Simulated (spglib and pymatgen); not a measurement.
Space group P6₃/mmc (No. 194); a = b = 4.2951 Å, c = 17.3346 Å, α = β = 90.00°, γ = 120.00°

```
atom  site  symmetry       x       y       z
----  ----  --------  ------  ------  ------
La      4e       3m.  0.0000  0.0000  0.1027
Cu      4f       3m.  0.6667  0.3333  0.0009
I       2c      -6m2  0.3333  0.6667  0.2500
```

### Question
List the spots of the zero-order Laue zone for the beam along [111].

### Answer
one of each Friedel pair, out to 0.94 1/Å (kinematic intensities, thin crystal, no double diffraction; above 0.5 % of the strongest):

```csv
hkl,g (1/Å),d (Å),I (%)
1 -1 0,0.269,3.720,72
1 0 -1,0.275,3.637,27
0 1 -1,0.275,3.637,27
1 1 -2,0.480,2.085,7.2
2 -2 0,0.538,1.860,17
2 0 -2,0.550,1.818,3.8
0 2 -2,0.550,1.818,3.8
3 -2 -1,0.714,1.401,5.2
2 -3 1,0.714,1.401,5.2
3 -1 -2,0.721,1.388,1.8
1 -3 2,0.721,1.388,1.8
2 1 -3,0.732,1.366,5.1
1 2 -3,0.732,1.366,5.1
3 -3 0,0.807,1.240,100
4 -2 -2,0.938,1.066,2.4
2 -4 2,0.938,1.066,2.4
```

Structure: Materials Project mp-1207039, relaxed with DFT. Analysis: spglib and pymatgen, 0.01 Å.
